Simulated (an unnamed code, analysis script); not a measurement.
# CuCl2 monolayer: chiral spirals in a supercell

Aim: find whether a CuCl2 monolayer prefers one sense of rotation, and by how much.

Calculated with the unnamed code; PBE, PAW set soft_2.

**1. The starting structure**

The cell holds 3 atoms: 1 Cu and 2 Cl. Its edges and angles: a = 3.537 Å, b = 3.537 Å, c = 17.689 Å, α = 90.0°, β = 90.0°, γ = 120.0°. It derives from CuCl2. One layer cut from the bulk crystal, 15 Å of vacuum. Vacuum lies along c.

The parent crystal comes from the Materials Project, a database of computed structures, and the real compound may take another structure.

**2. Starting state**

The work starts on two spin channels, which tell the size of the moments. The atoms are relaxed in it, since their places were only estimated or cut from the bulk.

input.yaml reads:

```yaml
crystal:
  lattice:
    - [3.537046, 0.0, 0.0]
    - [-1.768523, 3.063172, 0.0]
    - [0.0, 0.0, 17.688655]
  atoms:
    - { symbol: Cu, position: [0.0, 0.0, 0.5], spin: 1.0 }
    - { symbol: Cl, position: [0.666667, 0.333333, 0.575999] }
    - { symbol: Cl, position: [0.333333, 0.666667, 0.424001] }
magnetization:
  spin_polarized: true
kpoints:
  mp_grid: { grid: [9, 9, 1] }
hamiltonian:
  xc: pbe
scf:
  occupations: { method: fermi_dirac, width: 0.1 }
  max_iter: 120
  convergence: { dr2_threshold: 1.0e-08 }
relax:
  max_steps: 25
  f_tol: 0.02
output:
  write_density: true
  write_potential: true
  elf: true
  volumetric_format: npy
```

On the command line:

```bash
> dft run input.yaml --threads 4 --pin off --max-ram 16384MiB --backend cpu --events-out ev --progress --plain --runs-dir out
```

Numbers of over 12 decimals in the logs are rounded to 6 here.

Log:

```text
Warning: the atoms were moved onto the symmetric positions of the space group found under crystal.symmetry.tolerance 1.0e-5 (fractional; no operation is sought that the atoms, as they stand in a round, miss by more than twice it, and no atom is moved by as much as it), and the run uses the moved positions. Before a round's move an operation carried an atom to 3.54e-6 Å from where it should land, the largest such dist [...]
Engine: dft, aarch64-unknown-linux-gnu
Pseudopotentials: kind: paw
Pseudopotential: Cu, paw, valence charge 19, recommended cutoff 420 eV (normal), Cu.paw
Pseudopotential: Cl, paw, valence charge 7, recommended cutoff 420 eV (normal), Cl.paw
Functional definition: PBE
  parameter kappa = 0.804
  parameter beta = 0.066725
  exchange = pbe_x(kappa = kappa, mu = beta*pi^2/3)
  correlation = pbe_c(beta = beta)
Crystal: 3 atoms, lattice volume = 191.649 Å³
Basis set: ecut = 420 eV, 3701 PW (Γ), exchange–correlation on 48×48×240 points (8 copies of the dense FFT grid, shifted against one another)
Bands: 21, of which v1, the nominal top of the filled ones, is band 17 counted from 1 (16 counted from 0)
Symmetry: 12 space group operations
Space group: P-3m1 (ITA 164), of the structure as read, at distance tolerance 5.8e-5 Å
Magnetic group: BNS 164.85 (UNI 1315), of the structure as read, at distance tolerance 5.8e-5 Å
k-points: 12 of 81
Non-local potential: Cu, projectors of the file, l = 0: 3, l = 1: 2, l = 2: 3, l = 3: 1
Non-local potential: Cl, projectors of the file, l = 0: 2, l = 1: 2, l = 2: 2
PAW form: soft (Blöchl's): semilocal exchange-correlation on the pseudo side does not see the compensation charge
PAW one-centre angular grid: Cu, 590 points (default); XC on 64 Gauss nodes
PAW one-centre angular grid: Cl, 110 points (default); XC on 64 Gauss nodes
Initial density: superposition of atomic densities (neutral atoms: chi_scale 0, normalization atom)
Starting moments: Σ|m| = 1 μB on 1 of 3 sites
Initial wavefunctions: pseudopotential atomic-orbital guess
Functional: x = pbe(κ = 0.804, μ = 0.219515), c = pbe(β = 0.066725)
SCF iter   1: F=—  HF=-8787.402811 eV  |F-HF|=—  |Δ(HF+E_count)|=         —  Δρ=3.83e-2 (↑3.83e-2 ↓3.82e-2)  dr2=1.07e1  dr2_m=3.74e-2  M=0.998 μB ∫|m|=1.018 μB  β_m=0.30  ethr=3.10e-3  ⟨swp⟩=8.4  Hψ=2931  notcnv=0
preconditioner: auto → LDOS  [metal: Δε(μ)=0.011 eV  Ē_g=10.272 eV  σ=0.100 eV  W_gap=0.03  n_scr=10 (ndim 8)  ℏωp=13.4 eV  f_vac=0.669  D(μ)=4.43/eV (n_scr^D=10)]
spin=Collinear: LDOS preconditioning applied to the charge; magnetization (m = ρ↑ − ρ↓) channel mixes plain (no charge-response kernel on spin).
SCF iter   2: F=—  HF=-8786.984258 eV  |F-HF|=—  |Δ(HF+E_count)|=   4.19e-1  Δρ=3.42e-2 (↑3.42e-2 ↓3.31e-2)  dr2=8.72e0  dr2_m=2.03e-2  M=0.999 μB ∫|m|=1.021 μB  β_m=0.30  ethr=3.10e-3  ⟨swp⟩=2.0  Hψ=792  notcnv=0
SCF iter   3: F=—  HF=-8785.190131 eV  |F-HF|=—  |Δ(HF+E_count)|=    1.79e0  Δρ=1.73e-2 (↑1.73e-2 ↓9.29e-3)  dr2=1.04e0  dr2_m=1.15e-1  M=0.995 μB ∫|m|=1.008 μB  β_m=0.30  ethr=3.10e-3  ⟨swp⟩=3.2  Hψ=1251  notcnv=0
SCF iter   4: F=—  HF=-8785.352417 eV  |F-HF|=—  |Δ(HF+E_count)|=   1.62e-1  Δρ=1.57e-2 (↑1.57e-2 ↓5.73e-3)  dr2=3.94e-1  dr2_m=9.09e-2  M=0.992 μB ∫|m|=1.010 μB  β_m=0.30  ethr=3.10e-3  ⟨swp⟩=2.7  Hψ=1004  notcnv=0
SCF iter   5: F=—  HF=-8785.364021 eV  |F-HF|=—  |Δ(HF+E_count)|=   1.16e-2  Δρ=9.69e-3 (↑9.69e-3 ↓9.33e-3)  dr2=5.32e-2  dr2_m=1.26e-1  M=0.979 μB ∫|m|=1.000 μB  β_m=0.30  ethr=1.19e-3  ⟨swp⟩=2.0  Hψ=741  notcnv=0
SCF iter   6: F=—  HF=-8785.508139 eV  |F-HF|=—  |Δ(HF+E_count)|=   1.44e-1  Δρ=6.96e-3 (↑6.96e-3 ↓2.75e-3)  dr2=3.92e-2  dr2_m=4.03e-2  M=0.985 μB ∫|m|=1.011 μB  β_m=1.00  ethr=1.61e-4  ⟨swp⟩=2.7  Hψ=1103  notcnv=0
SCF iter   7: F=—  HF=-8785.511556 eV  |F-HF|=—  |Δ(HF+E_count)|=   3.42e-3  Δρ=2.79e-3 (↑1.04e-3 ↓2.79e-3)  dr2=7.69e-3  dr2_m=6.15e-3  M=0.982 μB ∫|m|=1.023 μB  β_m=0.30  ethr=1.19e-4  ⟨swp⟩=2.6  Hψ=816  notcnv=0
SCF iter   8: F=—  HF=-8785.515331 eV  |F-HF|=—  |Δ(HF+E_count)|=   3.77e-3  Δρ=1.31e-3 (↑1.31e-3 ↓2.30e-4)  dr2=3.53e-3  dr2_m=6.93e-4  M=0.984 μB ∫|m|=1.025 μB  β_m=1.00  ethr=2.33e-5  ⟨swp⟩=2.0  Hψ=872  notcnv=0
SCF iter   9: F=—  HF=-8785.516186 eV  |F-HF|=—  |Δ(HF+E_count)|=   8.56e-4  Δρ=7.59e-4 (↑3.73e-4 ↓7.59e-4)  dr2=2.89e-4  dr2_m=5.56e-4  M=0.982 μB ∫|m|=1.026 μB  β_m=0.30  ethr=1.07e-5  ⟨swp⟩=1.9  Hψ=718  notcnv=0
SCF iter  10: F=—  HF=-8785.517575 eV  |F-HF|=—  |Δ(HF+E_count)|=   1.39e-3  Δρ=4.63e-4 (↑3.75e-4 ↓4.63e-4)  dr2=1.21e-5  dr2_m=3.07e-4  M=0.980 μB ∫|m|=1.024 μB  β_m=0.30  ethr=8.75e-7  ⟨swp⟩=2.0  Hψ=843  notcnv=0
[...]
spin-set hold released at iteration 10 (site moments contracting): the magnetisation degrees of freedom join the quasi-Newton model from the next iteration; the mixer history was flushed
[...]
SCF iter  18: F=-8785.518992 eV  HF=-8785.518992 eV  |F-HF|=1.13e-10  |Δ(HF+E_count)|=  2.55e-10  Δρ=1.73e-7 (↑4.39e-8 ↓1.73e-7)  dr2=8.40e-11  dr2_m=9.10e-12  M=0.976 μB ∫|m|=1.017 μB  ethr=1.00e-12  ⟨swp⟩=5.0  Hψ=2569  notcnv=0
SCF 1 converged in 18 iterations: F = -8785.518992 eV  dr2 = 8.40e-11
  greatest PAW one-centre occupation: 1.000 electrons in one spin orbital (limit 2), on the Cu atom at site 0 (counted from 0), in its partial waves of l = 0
relax step   1: F+E_penalty+E_count = -8785.51899160 eV  Δ(F+E_penalty+E_count) = +0.000e0 eV  max|allowed force component| = 3.942e-2 eV/Å  Δτ_max = 0.0000 Å  (18 SCF iters, accepted)
Initial density: handed on by an earlier stage of this run
Starting moments: Σ|m| = 1 μB on 1 of 3 sites; this step starts from the density that it was given
Initial wavefunctions: those handed on with the density
iter 1 solved again at ethr=7.84e-8 eV; its pass at ethr=3.10e-3 eV (dr2=2.59e-5 eV) is discarded
SCF iter   1: F=—  HF=-8785.519197 eV  |F-HF|=—  |Δ(HF+E_count)|=         —  Δρ=7.92e-5 (↑6.96e-5 ↓7.92e-5)  dr2=3.01e-5  dr2_m=1.96e-6  M=0.976 μB ∫|m|=1.017 μB  β_m=0.30  ethr=7.84e-8  ⟨swp⟩=2.2  Hψ=1891  notcnv=0
preconditioner: auto → LDOS  [metal: Δε(μ)=0.075 eV  Ē_g=10.742 eV  σ=0.100 eV  W_gap=0.18  n_scr=10 (ndim 8)  ℏωp=13.4 eV  f_vac=0.673  D(μ)=3.74/eV (n_scr^D=10)]
spin=Collinear: LDOS preconditioning applied to the charge; magnetization (m = ρ↑ − ρ↓) channel mixes plain (no charge-response kernel on spin).
SCF iter   2: F=—  HF=-8785.519192 eV  |F-HF|=—  |Δ(HF+E_count)|=   5.29e-6  Δρ=5.37e-5 (↑4.14e-5 ↓5.37e-5)  dr2=9.12e-6  dr2_m=1.00e-6  M=0.976 μB ∫|m|=1.017 μB  β_m=0.47  ethr=7.84e-8  ⟨swp⟩=2.0  Hψ=721  notcnv=0
SCF iter   3: F=—  HF=-8785.519212 eV  |F-HF|=—  |Δ(HF+E_count)|=   2.06e-5  Δρ=2.10e-5 (↑1.19e-5 ↓2.10e-5)  dr2=5.48e-7  dr2_m=2.42e-7  M=0.976 μB ∫|m|=1.017 μB  β_m=0.52  ethr=2.76e-8  ⟨swp⟩=2.3  Hψ=780  notcnv=0
SCF iter   4: F=—  HF=-8785.519213 eV  |F-HF|=—  |Δ(HF+E_count)|=   8.74e-7  Δρ=9.70e-6 (↑4.66e-6 ↓9.70e-6)  dr2=1.18e-7  dr2_m=6.21e-8  M=0.976 μB ∫|m|=1.017 μB  β_m=0.75  ethr=1.66e-9  ⟨swp⟩=2.2  Hψ=812  notcnv=0
SCF iter   5: F=—  HF=-8785.519213 eV  |F-HF|=—  |Δ(HF+E_count)|=   1.13e-7  Δρ=6.70e-6 (↑3.31e-6 ↓6.70e-6)  dr2=1.47e-7  dr2_m=5.56e-9  M=0.976 μB ∫|m|=1.017 μB  β_m=0.63  ethr=3.59e-10  ⟨swp⟩=2.3  Hψ=799  notcnv=0
SCF iter   6: F=—  HF=-8785.519213 eV  |F-HF|=—  |Δ(HF+E_count)|=   8.37e-8  Δρ=4.11e-6 (↑3.21e-6 ↓4.11e-6)  dr2=8.20e-8  dr2_m=4.91e-10  M=0.976 μB ∫|m|=1.017 μB  β_m=0.55  ethr=3.59e-10  ⟨swp⟩=1.0  Hψ=504  notcnv=0
SCF iter   7: F=—  HF=-8785.519213 eV  |F-HF|=—  |Δ(HF+E_count)|=   1.14e-7  Δρ=1.91e-6 (↑1.91e-6 ↓1.40e-6)  dr2=1.68e-8  dr2_m=2.46e-10  M=0.976 μB ∫|m|=1.017 μB  β_m=0.61  ethr=2.48e-10  ⟨swp⟩=1.0  Hψ=504  notcnv=0
SCF iter   8: F=-8785.519213 eV  HF=-8785.519213 eV  |F-HF|=2.04e-9  |Δ(HF+E_count)|=   6.35e-8  Δρ=3.69e-7 (↑3.69e-7 ↓1.68e-7)  dr2=3.45e-10  dr2_m=4.16e-11  M=0.976 μB ∫|m|=1.017 μB  ethr=3.03e-11  ⟨swp⟩=7.6  Hψ=2855  notcnv=0
SCF 2 converged in 8 iterations: F = -8785.519213 eV  dr2 = 3.45e-10
relax step   2: F+E_penalty+E_count = -8785.51921333 eV  Δ(F+E_penalty+E_count) = -2.217e-4 eV  max|allowed force component| = 8.274e-3 eV/Å  Δτ_max = 0.0046 Å  (8 SCF iters, accepted)
NSCF: frozen V_eff on 12 k-points
the band table was solved once a step of the walk had ended and its energy, with any forces and stress, was formed, with the checks that follow a solve (3456 applications of the Hamiltonian). They found nothing against the state; the energy, forces and stress were not computed again (output.eigenvalues in the input reference)
WARN: The output density's exchange-correlation potential varies sharply where the density is thin. Do not read a vacuum level from v_tot or v_xc, or from such a field of the output density. On a cell that repeats whose density bears no net charge and no dipole along the vacuum's axis use v_es (v_loc + v_h of the components); under efield.dipole_correction with no amplitude use v_es + v_field, which holds any externa [...]
SCF converged after 8 iterations
Magnetization: 0.9758 μB (16.9879 up, 16.0121 down)
Absolute magnetization: 1.0155 μB (∫|ρ↑−ρ↓|, with the PAW one-centre terms)
Spin contamination: 0.0010 ħ² per cell (⟨S²⟩ above its minimum at these occupations)
Per-site moments (μB) at R_I (Å): [(0.526225, 1.007460), (0.188773, 1.007460), (0.188773, 1.007460)]
Free energy (F): -8785.519213 eV
Harris-Foulkes:  -8785.519213 eV  (|F-HF|=2.04e-9)
Internal energy: -8785.404728 eV  (E = F + TS)
E sigma→0 (E₀):  -8785.461971 eV
Entropy (-TS):   -0.114485 eV (-38.162 meV/atom)
Fermi energy:    -2.919349 eV
--- Per-component energies (eV) ---
  E_band       = -848.675677
  E_kinetic    = 617.308457
  E_local      = -23229.432832  (includes V_loc(G=0)·N_el)
  E_nonlocal   = 451.356558
  E_hartree    = 11058.547405
  E_xc         = -300.844995
  E_vxc        = -355.670550  (∫ρ·V_xc dr)
  E_paw        = -2983.663916  (= ΣΔE_a)
  E_vpaw       = -449.335140  (= ΣTr[D̂ρ^β])
  E_aug_tail   = 0.000466  (compensation charges beyond the density's cutoff)
  E_ewald      = 5601.324130
  E_smearing   = -0.114485  (= −TS)
  E_closure    = 0.000000  (closes the sum)
  Σ components = -8785.519213   (vs F -8785.519213, Δ=0.00e0)
--- Forces (eV/Å), atoms counted from 1 ---
  atom   1  Cu    -0.00000000     0.00000000     0.00000000
  atom   2  Cl    -0.00000000    -0.00000000    -0.00827398
  atom   3  Cl     0.00000000     0.00000000     0.00827398
  max |Σ_I F_I| component: 9.25e-18 eV/Å
--- Band table (eV; the first three rows and the last of 24) ---
  k-point 0 ↑: bands = [... 13 lower, -4.5271, -4.5271, -3.1938, -3.1938, 1.4766, 3.0206, 3.5882, 3.5926]
  k-point 1 ↑: bands = [... 13 lower, -4.4986, -4.4825, -3.4809, -3.2471, 1.8842, 3.3959, 3.7264, 3.8831]
  k-point 2 ↑: bands = [... 13 lower, -4.5591, -4.5367, -3.8056, -3.3218, 2.5417, 3.6155, 4.1088, 4.6099]
  k-point 11 ↓: bands = [... 13 lower, -4.4174, -4.4174, -3.0235, -3.0235, 2.8705, 5.5944, 5.5944, 6.7915]
--- Relaxed structure (2 steps of the walk, 2 accepted, 0 SCFs on fresh bases) ---
  F+E_penalty+E_count = -8785.51921333 eV   max|allowed force component| = 8.274e-3 eV/Å
  atoms:
    - { symbol: Cu, position: [0, 0.0, 0.5] }
    - { symbol: Cl, position: [0.666667, 0.333333, 0.575736] }
    - { symbol: Cl, position: [0.333333, 0.666667, 0.424264] }
```

Run time: 4.8 s. Hardware: 4 threads of Arm Neoverse V1, shared host; peak memory 0.5 GiB.

No atom moved by 0.005 Å in the relaxation.

Spin moment in the atom's sphere by atom:

| atom | spin moment in the atom's sphere (μB) |
| --- | --- |
| Cu1 | 0.526 |
| Cl2 | 0.189 |
| Cl3 | 0.189 |

Tables count atoms from 1; parts of the log count from 0.

The run ends ferromagnetic, with a net moment of 0.976 μB a cell. Only this order was typed.

Spin density in the ca plane at fractional y = 0.000, with atoms of Cu within 0.2 Å of it.

Ten even steps from '0' (0.0 e/Å³) to '9' (1.4 e/Å³), each cell a mean:
```
00000000000000000000035100000000000000000000
00000000000000000000000000000000000000000000
00000000000000000000000000000000000000000000
00000000000000000000000000000000000000000000
00000000000000000000000000000000000000000000
00000000000000000000000000000000000000000000
00000000000000000000011000000000000000000000
00000000000000000000059100000000000000000000
```
Columns run along c (17.7 Å), rows up along a (3.5 Å). Atoms in or near the plane, at fractional coordinates: Cu at (0.50, 0.00).

Valence density in the ca plane at fractional y = 0.000, with atoms of Cu within 0.2 Å of it. It is the smooth field of the valence electrons, not physical close to the nuclei.

Ten steps, logarithmic in the rise over the least value, from '0' (0 e/Å³) to '9' (43 e/Å³), each cell a mean:
```
00000000000000000000378510000000000000000000
00000000000000000000123200000000000000000000
00000000000000000011000011000000000000000000
00000000000000000011100011100000000000000000
00000000000000000011000011100000000000000000
00000000000000000000011100000000000000000000
00000000000000000000256310000000000000000000
00000000000000000000489620000000000000000000
```
Columns run along c (17.7 Å), rows up along a (3.5 Å). Atoms in or near the plane, at fractional coordinates: Cu at (0.50, 0.00).

ELF in the ca plane at fractional y = 0.000, with atoms of Cu within 0.2 Å of it. It is the smooth field of the valence electrons, not physical close to the nuclei.

Ten even steps from '0' (0.00) to '9' (0.78), each cell a mean:
```
00000000000000000001257311000000000000000000
00000000000000001232122123321000000000000000
00000000000000025787411258763100000000000000
00000000000000147999621489985200000000000000
00000000000000136898521379975200000000000000
00000000000000013565211136642000000000000000
00000000000000000111133211100000000000000000
00000000000000000001279421000000000000000000
```
Columns run along c (17.7 Å), rows up along a (3.5 Å). Atoms in or near the plane, at fractional coordinates: Cu at (0.50, 0.00).

**3. Mesh refined**

Levels at the Fermi energy are partly filled, so moments and energy differences can hang on the k-mesh, and the state is solved again on a denser one.

input.yaml, the sections that differ from step 2:

```yaml
crystal:
  lattice:
    - [3.537046, 0.0, 0.0]
    - [-1.768523, 3.063172, 0.0]
    - [0.0, 0.0, 17.688655]
  atoms:
    - { symbol: Cu, position: [0.0, 0.0, 0.5], spin: 0.53 }
    - { symbol: Cl, position: [0.6666666667, 0.3333333333, 0.5757364814] }
    - { symbol: Cl, position: [0.3333333333, 0.6666666667, 0.4242635186] }
kpoints:
  mp_grid: { grid: [18, 18, 1] }
basis:
  ecutwfc: 420.0
checkpoint:
  read: start
  write: ck
  compress: false
  write_wavefunctions: false
  write_every: 100000
# magnetization, hamiltonian, scf: as in step 2
# relax: removed
# output: removed
```

Log:

```text
[...]
Magnetization: 0.9763 μB (16.9882 up, 16.0118 down)
Absolute magnetization: 1.0162 μB (∫|ρ↑−ρ↓|, with the PAW one-centre terms)
[...]
Per-site moments (μB) at R_I (Å): [(0.526273, 1.007460), (0.189067, 1.007460), (0.189067, 1.007460)]
Free energy (F): -8785.519572 eV
[...]
Internal energy: -8785.405985 eV  (E = F + TS)
E sigma→0 (E₀):  -8785.462778 eV
Entropy (-TS):   -0.113587 eV (-37.862 meV/atom)
Fermi energy:    -2.919536 eV
[...]
[key lines of the parts left out:]
SCF converged after 7 iterations
```

Wall time 3 s (4 threads); peak memory 0.58 GiB; 11 s of CPU time.

Spin moment in the atom's sphere by atom:

```
atom  spin moment in the atom's sphere (μB)
 Cu1                                  0.526
 Cl2                                  0.189
 Cl3                                  0.189
```

The run ends ferromagnetic, with a net moment of 0.976 μB a cell, against 0.976 μB on the first mesh.

The cell is repeated 3 times along its first vector, and the moments turn once over the supercell, with q along the first reciprocal vector. The normal is z, pointing from the substrate to the film where there is one.

[end of part 1 of 2]

[Logs and program files are shortened in this print: banners, set-up blocks, solver, clock and traceback lines can be left out without a mark of their own.]

[Logs are printed without paths, hosts, clocks, repeated set-up lines and the standing remarks that a program may print on its own settings, such as how far it seeks lower states.]

[Hosts, paths, dates, database ids (printed as entryN), source tags and the programs' standing remarks are cut or masked in the printed files.]
